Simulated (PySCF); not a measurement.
Gas-phase reaction: C4H8 (isobutene) → CH4 + C3H4 (propyne)

Computed with PySCF and rigid-rotor harmonic-oscillator thermochemistry at 1 bar. The comparison is the NASA 1993 polynomial table, which mixes measured and estimated data. † marks an energy on the PBE0/def2-TZVP geometry and frequencies; other levels use their own. CCSD(T) freezes the core. All species are closed-shell singlets. B3LYP is the form with VWN-RPA correlation. CCSD(T) isn't extrapolated to the basis-set limit. The harmonic model lacks anharmonicity and excited electronic states, which grow with temperature; levels with a mode under 35 cm⁻¹ are left out. Internal rotation in C4H8 (isobutene) is treated as a harmonic vibration of one conformer, which makes the entropy rough.

| level | ΔH°(298 K), kJ | minus table | ΔG°(600 K), kJ |
|---|---|---|---|
| table | 127.0 | - | 41.6 |
| B3LYP/def2-TZVP† | 114.1 | -12.9 | 27.8 |
| CCSD(T)/def2-SVP† | 137.1 | 10.1 | 50.7 |
| HF/def2-TZVP† | 109.2 | -17.8 | 22.8 |
| PBE/def2-SVP | 148.7 | 21.7 | 62.4 |
| PBE/def2-TZVP† | 132.3 | 5.3 | 46.0 |
| LDA/def2-TZVP† | 176.7 | 49.7 | 90.4 |
| ωB97M-V/def2-TZVP† | 133.4 | 6.4 | 47.0 |
